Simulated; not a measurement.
The band gap in a series of structures.

Cell A: a supercell of 64 sites of Si (diamond, Fd-3m) with one empty Si site amid 4 Si; spin state with PBE: run without spin, k-point mesh 2×2×2.
```
CELL_PARAMETERS angstrom
     10.93998     0.00000     0.00000
      0.00000    10.93998     0.00000
      0.00000     0.00000    10.93998
ATOMIC_POSITIONS crystal
  Si 0.12451 0.37504 0.12615
  Si 0.99969 0.00034 0.25057
  Si 0.12512 0.12510 0.37630
  Si 0.99970 0.25022 0.99992
  Si 0.37481 0.37843 0.37742
  Si 0.24961 0.99976 0.99890
  Si 0.37476 0.12529 0.12523
  Si 0.24957 0.25079 0.25158
  Si 0.13060 0.38112 0.62361
  Si 0.00174 0.99831 0.74985
  Si 0.12514 0.12545 0.87420
  Si 0.00169 0.25225 0.50063
  Si 0.37460 0.37834 0.87317
  Si 0.25011 0.99895 0.50091
  Si 0.37476 0.12527 0.62522
  Si 0.25011 0.25158 0.74957
  Si 0.12454 0.87554 0.12435
  Si 0.00024 0.50010 0.25156
  Si 0.12783 0.62542 0.37734
  Si 0.00026 0.75050 0.99893
  Si 0.37464 0.87223 0.37731
  Si 0.24935 0.49988 0.00086
  Si 0.37475 0.62528 0.12525
  Si 0.24936 0.75068 0.24965
  Si 0.13066 0.86938 0.62690
  Si 0.00109 0.50064 0.74958
  Si 0.12783 0.62514 0.87317
  Si 0.00109 0.74992 0.50094
  Si 0.37487 0.87211 0.87308
  Si 0.26137 0.51207 0.50564
  Si 0.26146 0.73843 0.74489
  Si 0.62499 0.37507 0.12436
  Si 0.49996 0.99981 0.25154
  Si 0.62438 0.12547 0.37632
  Si 0.49996 0.25077 0.99893
  Si 0.87454 0.37566 0.37629
  Si 0.74981 0.00036 0.99994
  Si 0.87477 0.12529 0.12525
  Si 0.74980 0.25021 0.25056
  Si 0.61885 0.38114 0.62690
  Si 0.49938 0.99894 0.74957
  Si 0.62437 0.12509 0.87418
  Si 0.49937 0.25162 0.50090
  Si 0.87495 0.37565 0.87418
  Si 0.74784 0.99833 0.50064
  Si 0.87478 0.12528 0.62525
  Si 0.74780 0.25224 0.74984
  Si 0.62500 0.87550 0.12614
  Si 0.50010 0.49986 0.24966
  Si 0.62171 0.62510 0.37729
  Si 0.50014 0.75068 0.00084
  Si 0.87496 0.87488 0.37631
  Si 0.74930 0.50009 0.99893
  Si 0.87478 0.62529 0.12523
  Si 0.74930 0.75046 0.25155
  Si 0.61892 0.86945 0.62360
  Si 0.48806 0.51193 0.74505
  Si 0.62167 0.62540 0.87318
  Si 0.48824 0.73871 0.50537
  Si 0.87455 0.87492 0.87420
  Si 0.74840 0.50062 0.50095
  Si 0.87474 0.62528 0.62526
  Si 0.74841 0.74992 0.74958
```

Cell B: a supercell of 64 sites of Si (diamond, Fd-3m) with one empty Si site amid 4 Si; two times P on a Si site (3 Si at 2.32 Å); the closest two of these centres are 2.3 Å apart, the farthest 3.8 Å; spin state with PBE: run without spin, k-point mesh 2×2×2.
```yaml
crystal:
  lattice:
    - [10.93998, 0.00000, 0.00000]
    - [0.00000, 10.93998, 0.00000]
    - [0.00000, 0.00000, 10.93998]
  atoms:
    - { symbol: Si, position: [0.12672, 0.37604, 0.11997] }
    - { symbol: Si, position: [0.99882, 0.99865, 0.25135] }
    - { symbol: Si, position: [0.12672, 0.11997, 0.37604] }
    - { symbol: Si, position: [0.99882, 0.25135, 0.99865] }
    - { symbol: Si, position: [0.36707, 0.37553, 0.37553] }
    - { symbol: Si, position: [0.24803, 0.00177, 0.00177] }
    - { symbol: Si, position: [0.37589, 0.12500, 0.12500] }
    - { symbol: Si, position: [0.24803, 0.24823, 0.24823] }
    - { symbol: Si, position: [0.12624, 0.37688, 0.61597] }
    - { symbol: Si, position: [0.99989, 0.00361, 0.75211] }
    - { symbol: Si, position: [0.12672, 0.13003, 0.87396] }
    - { symbol: Si, position: [0.99989, 0.24639, 0.49789] }
    - { symbol: Si, position: [0.37885, 0.39277, 0.85723] }
    - { symbol: Si, position: [0.25211, 0.99416, 0.50428] }
    - { symbol: Si, position: [0.37566, 0.12500, 0.62500] }
    - { symbol: Si, position: [0.25211, 0.25584, 0.74572] }
    - { symbol: Si, position: [0.12672, 0.87396, 0.13003] }
    - { symbol: Si, position: [0.99989, 0.49789, 0.24639] }
    - { symbol: Si, position: [0.12624, 0.61597, 0.37688] }
    - { symbol: Si, position: [0.99989, 0.75211, 0.00361] }
    - { symbol: Si, position: [0.37885, 0.85723, 0.39277] }
    - { symbol: Si, position: [0.25211, 0.50428, 0.99416] }
    - { symbol: Si, position: [0.37566, 0.62500, 0.12500] }
    - { symbol: Si, position: [0.25211, 0.74572, 0.25584] }
    - { symbol: Si, position: [0.12624, 0.87312, 0.63403] }
    - { symbol: Si, position: [0.00478, 0.50324, 0.74676] }
    - { symbol: Si, position: [0.12624, 0.63403, 0.87312] }
    - { symbol: Si, position: [0.00478, 0.74676, 0.50324] }
    - { symbol: Si, position: [0.36707, 0.87447, 0.87447] }
    - { symbol: P, position: [0.25348, 0.50195, 0.50195] }
    - { symbol: P, position: [0.25348, 0.74805, 0.74805] }
    - { symbol: Si, position: [0.62263, 0.37542, 0.12368] }
    - { symbol: Si, position: [0.49697, 0.99300, 0.25700] }
    - { symbol: Si, position: [0.62263, 0.12368, 0.37542] }
    - { symbol: Si, position: [0.49697, 0.25700, 0.99300] }
    - { symbol: Si, position: [0.87708, 0.37076, 0.37076] }
    - { symbol: Si, position: [0.74739, 0.00176, 0.00176] }
    - { symbol: Si, position: [0.87504, 0.12500, 0.12500] }
    - { symbol: Si, position: [0.74739, 0.24824, 0.24824] }
    - { symbol: Si, position: [0.62445, 0.37994, 0.62138] }
    - { symbol: Si, position: [0.49785, 0.99772, 0.75059] }
    - { symbol: Si, position: [0.62263, 0.12632, 0.87458] }
    - { symbol: Si, position: [0.49785, 0.25228, 0.49941] }
    - { symbol: Si, position: [0.87616, 0.37762, 0.87238] }
    - { symbol: Si, position: [0.74772, 0.99729, 0.50100] }
    - { symbol: Si, position: [0.87255, 0.12500, 0.62500] }
    - { symbol: Si, position: [0.74772, 0.25271, 0.74900] }
    - { symbol: Si, position: [0.62263, 0.87458, 0.12632] }
    - { symbol: Si, position: [0.49785, 0.49941, 0.25228] }
    - { symbol: Si, position: [0.62445, 0.62138, 0.37994] }
    - { symbol: Si, position: [0.49785, 0.75059, 0.99772] }
    - { symbol: Si, position: [0.87616, 0.87238, 0.37762] }
    - { symbol: Si, position: [0.74772, 0.50100, 0.99729] }
    - { symbol: Si, position: [0.87255, 0.62500, 0.12500] }
    - { symbol: Si, position: [0.74772, 0.74900, 0.25271] }
    - { symbol: Si, position: [0.62445, 0.87006, 0.62862] }
    - { symbol: Si, position: [0.50180, 0.52924, 0.72076] }
    - { symbol: Si, position: [0.62445, 0.62862, 0.87006] }
    - { symbol: Si, position: [0.50180, 0.72076, 0.52924] }
    - { symbol: Si, position: [0.87708, 0.87924, 0.87924] }
    - { symbol: Si, position: [0.75570, 0.49656, 0.49656] }
    - { symbol: Si, position: [0.87493, 0.62500, 0.62500] }
    - { symbol: Si, position: [0.75570, 0.75344, 0.75344] }
```

Cell C: a supercell of 64 sites of Si (diamond, Fd-3m) with one empty Si site amid 4 Si; three times P on a Si site (3 Si at 2.32–2.33 Å); the closest two of these centres are 2.3 Å apart, the farthest 3.7 Å; an odd number of electrons; spin state with PBE: net moment 1.0 μB a cell, k-point mesh 2×2×2.
```
CELL_PARAMETERS angstrom
     10.93998     0.00000     0.00000
      0.00000    10.93998     0.00000
      0.00000     0.00000    10.93998
ATOMIC_POSITIONS crystal
  Si 0.12616 0.37616 0.12195
  Si 0.99895 0.99907 0.25093
  Si 0.12424 0.12361 0.37579
  Si 0.00020 0.25020 0.99980
  Si 0.36778 0.37765 0.37734
  Si 0.24893 0.00045 0.00024
  Si 0.37479 0.12536 0.12464
  Si 0.24893 0.24976 0.24955
  Si 0.12975 0.37975 0.61682
  Si 0.99976 0.00045 0.75107
  Si 0.12616 0.12805 0.87384
  Si 0.00049 0.25049 0.49975
  Si 0.38318 0.37975 0.87025
  Si 0.24960 0.99809 0.50219
  Si 0.37495 0.12480 0.62505
  Si 0.25297 0.25505 0.74703
  Si 0.12424 0.87421 0.12639
  Si 0.99976 0.49893 0.24955
  Si 0.12765 0.61778 0.37734
  Si 0.00049 0.75025 0.99951
  Si 0.37441 0.87291 0.37709
  Si 0.25297 0.50297 0.99495
  Si 0.37495 0.62495 0.12520
  Si 0.24960 0.74781 0.25191
  Si 0.12765 0.87266 0.63222
  Si 0.00505 0.50297 0.74703
  Si 0.12975 0.63318 0.87025
  Si 0.00393 0.74738 0.50262
  Si 0.36778 0.87266 0.87235
  P  0.25677 0.50677 0.50300
  P  0.25677 0.74700 0.74323
  Si 0.62421 0.37424 0.12639
  Si 0.49866 0.99941 0.25059
  Si 0.62310 0.12571 0.37690
  Si 0.50025 0.25049 0.99951
  Si 0.87361 0.37424 0.37579
  Si 0.74907 0.99907 0.00105
  Si 0.87459 0.12459 0.12541
  Si 0.74907 0.24895 0.25093
  Si 0.62266 0.37765 0.63222
  Si 0.49781 0.99809 0.75040
  Si 0.62421 0.12361 0.87576
  Si 0.49738 0.25393 0.50262
  Si 0.87805 0.37616 0.87384
  Si 0.74941 0.99941 0.50134
  Si 0.87536 0.12536 0.62521
  Si 0.75045 0.24976 0.75107
  Si 0.62310 0.87310 0.12429
  Si 0.49781 0.49960 0.25191
  Si 0.62291 0.62441 0.37709
  Si 0.49738 0.74738 0.99607
  Si 0.87571 0.87310 0.37690
  Si 0.75045 0.49893 0.00024
  Si 0.87536 0.62479 0.12464
  Si 0.74941 0.74866 0.25059
  Si 0.62291 0.87291 0.62559
  P  0.49700 0.50677 0.74323
  Si 0.62266 0.61778 0.87235
  Si 0.49922 0.74922 0.50078
  Si 0.87361 0.87421 0.87576
  Si 0.74809 0.49960 0.50219
  Si 0.87480 0.62495 0.62505
  Si 0.74809 0.74781 0.75040
```

Cell D: a supercell of 64 sites of Si (diamond, Fd-3m) with one empty Si site amid 4 Si; four times P on a Si site (3 Si at 2.31 Å); the closest two of these centres are 2.3 Å apart, the farthest 3.7 Å; spin state with PBE: run without spin, k-point mesh 2×2×2.
```yaml
crystal:
  lattice:
    - [10.93998, 0.00000, 0.00000]
    - [0.00000, 10.93998, 0.00000]
    - [0.00000, 0.00000, 10.93998]
  atoms:
    - { symbol: Si, position: [0.12615, 0.37615, 0.12284] }
    - { symbol: Si, position: [0.00031, 0.99969, 0.25031] }
    - { symbol: Si, position: [0.12615, 0.12284, 0.37615] }
    - { symbol: Si, position: [0.00031, 0.25031, 0.99969] }
    - { symbol: Si, position: [0.36757, 0.37834, 0.37834] }
    - { symbol: Si, position: [0.24984, 0.00013, 0.00013] }
    - { symbol: Si, position: [0.37500, 0.12500, 0.12500] }
    - { symbol: Si, position: [0.24984, 0.24987, 0.24987] }
    - { symbol: Si, position: [0.12834, 0.37834, 0.61757] }
    - { symbol: Si, position: [0.99987, 0.00013, 0.75016] }
    - { symbol: Si, position: [0.12615, 0.12716, 0.87385] }
    - { symbol: Si, position: [0.99987, 0.24987, 0.49984] }
    - { symbol: Si, position: [0.38243, 0.37834, 0.87166] }
    - { symbol: Si, position: [0.25251, 0.99561, 0.50251] }
    - { symbol: Si, position: [0.37500, 0.12500, 0.62500] }
    - { symbol: Si, position: [0.25251, 0.25439, 0.74749] }
    - { symbol: Si, position: [0.12615, 0.87385, 0.12716] }
    - { symbol: Si, position: [0.99987, 0.49984, 0.24987] }
    - { symbol: Si, position: [0.12834, 0.61757, 0.37834] }
    - { symbol: Si, position: [0.99987, 0.75016, 0.00013] }
    - { symbol: Si, position: [0.38243, 0.87166, 0.37834] }
    - { symbol: Si, position: [0.25251, 0.50251, 0.99561] }
    - { symbol: Si, position: [0.37500, 0.62500, 0.12500] }
    - { symbol: Si, position: [0.25251, 0.74749, 0.25439] }
    - { symbol: Si, position: [0.12834, 0.87166, 0.63243] }
    - { symbol: Si, position: [0.00439, 0.50251, 0.74749] }
    - { symbol: Si, position: [0.12834, 0.63243, 0.87166] }
    - { symbol: Si, position: [0.00439, 0.74749, 0.50251] }
    - { symbol: Si, position: [0.36757, 0.87166, 0.87166] }
    - { symbol: P, position: [0.25471, 0.50471, 0.50471] }
    - { symbol: P, position: [0.25471, 0.74529, 0.74529] }
    - { symbol: Si, position: [0.62385, 0.37615, 0.12716] }
    - { symbol: Si, position: [0.50016, 0.00013, 0.24987] }
    - { symbol: Si, position: [0.62385, 0.12716, 0.37615] }
    - { symbol: Si, position: [0.50016, 0.24987, 0.00013] }
    - { symbol: Si, position: [0.87284, 0.37615, 0.37615] }
    - { symbol: Si, position: [0.74969, 0.99969, 0.99969] }
    - { symbol: Si, position: [0.87500, 0.12500, 0.12500] }
    - { symbol: Si, position: [0.74969, 0.25031, 0.25031] }
    - { symbol: Si, position: [0.62166, 0.37834, 0.63243] }
    - { symbol: Si, position: [0.49749, 0.99561, 0.74749] }
    - { symbol: Si, position: [0.62385, 0.12284, 0.87385] }
    - { symbol: Si, position: [0.49749, 0.25439, 0.50251] }
    - { symbol: Si, position: [0.87716, 0.37615, 0.87385] }
    - { symbol: Si, position: [0.75013, 0.00013, 0.49984] }
    - { symbol: Si, position: [0.87500, 0.12500, 0.62500] }
    - { symbol: Si, position: [0.75013, 0.24987, 0.75016] }
    - { symbol: Si, position: [0.62385, 0.87385, 0.12284] }
    - { symbol: Si, position: [0.49749, 0.50251, 0.25439] }
    - { symbol: Si, position: [0.62166, 0.63243, 0.37834] }
    - { symbol: Si, position: [0.49749, 0.74749, 0.99561] }
    - { symbol: Si, position: [0.87716, 0.87385, 0.37615] }
    - { symbol: Si, position: [0.75013, 0.49984, 0.00013] }
    - { symbol: Si, position: [0.87500, 0.62500, 0.12500] }
    - { symbol: Si, position: [0.75013, 0.75016, 0.24987] }
    - { symbol: Si, position: [0.62166, 0.87166, 0.61757] }
    - { symbol: P, position: [0.49529, 0.50471, 0.74529] }
    - { symbol: Si, position: [0.62166, 0.61757, 0.87166] }
    - { symbol: P, position: [0.49529, 0.74529, 0.50471] }
    - { symbol: Si, position: [0.87284, 0.87385, 0.87385] }
    - { symbol: Si, position: [0.74561, 0.50251, 0.50251] }
    - { symbol: Si, position: [0.87500, 0.62500, 0.62500] }
    - { symbol: Si, position: [0.74561, 0.74749, 0.74749] }
```

All numbers come from an electronic-structure code, plane waves with PAW, the program's default PAW set, cutoff 420 eV, 500 eV for r2SCAN. The structures are at rest with PBE, within the held lattices; other levels are single points on them. Some cells are metallic or hold partly filled levels, where a hybrid on a coarse mesh is less sure. Neutral cells; Fermi-Dirac smearing of at most 0.05 eV in the solids, energies taken to zero width. The lattices are those relaxed with PBE, so at other levels the solids can be strained, which adds to the spread. Larger cells are relaxed from a start prepared with the learned potential CHGNet till forces fall under 0.03 eV/Å, which some starts already meet. Cells are local rest points, mostly with their start's symmetry. Spin states are those reached from the starting moments, not proven ground states. Values are for these cell sizes. A dispersion term ran beside these levels; it doesn't touch the electrons. Gaps are highest filled to lowest empty Kohn-Sham level on the run's k-point mesh, states of defects and surfaces included; edges off the mesh make the true gap smaller, and under 0.08 eV counts as none; a gap is called direct where the least direct separation is within 0.02 eV of it.

Task: What does HSE06 give for the band gap of each cell (eV)?

Result: 
```csv
system,HSE06
A,0.20
B,0.70
C,0.86
D,1.24
```

With HSE06 the value is lowest for A and highest for D.

Task: How do the other levels compare?

Result: 
```csv
system,r2SCAN
A,0.16
B,0.37
C,0.55
D,0.86
```

With r2SCAN the value is lowest for A and highest for D.
